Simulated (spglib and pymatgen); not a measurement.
# WF$_{6}$: one structure

Space group Pnma (No. 62); a = 9.385 Å, b = 8.539 Å, c = 4.962 Å, α = β = γ = 90.00°

```json
[
 {"atom": "W", "site": "4c", "symmetry": ".m.", "x": "0.1279", "y": "0.2500", "z": "0.0830"},
 {"atom": "F", "site": "8d", "symmetry": "1", "x": "0.2409", "y": "0.0966", "z": "0.9292"},
 {"atom": "F", "site": "4c", "symmetry": ".m.", "x": "0.0122", "y": "0.2500", "z": "0.7808"},
 {"atom": "F", "site": "4c", "symmetry": ".m.", "x": "0.2438", "y": "0.2500", "z": "0.3856"},
 {"atom": "F", "site": "8d", "symmetry": "1", "x": "0.0144", "y": "0.0973", "z": "0.2387"}
]
```

Q: Treat the ions as point charges W +6, F -1: what are the Madelung potentials and the lattice sum per formula unit?

A: Ewald energy -203.30 eV per WF6 (-19615 kJ/mol). Potentials: W (4c) -52.72 V, F (8d at 0.241, 0.097, 0.929) 14.89 V, F (4c at 0.012, 0.250, 0.781) 15.03 V, F (4c at 0.244, 0.250, 0.386) 15.40 V, F (8d at 0.014, 0.097, 0.239) 15.02 V (zero of potential: the cell average). This is the point-charge term alone, without repulsion, polarisation or covalency.

The structure is the DFT-relaxed one (GGA, GGA+U or r2SCAN) of Materials Project entry mp-555003. (spglib and pymatgen; tolerance 0.01 Å.)
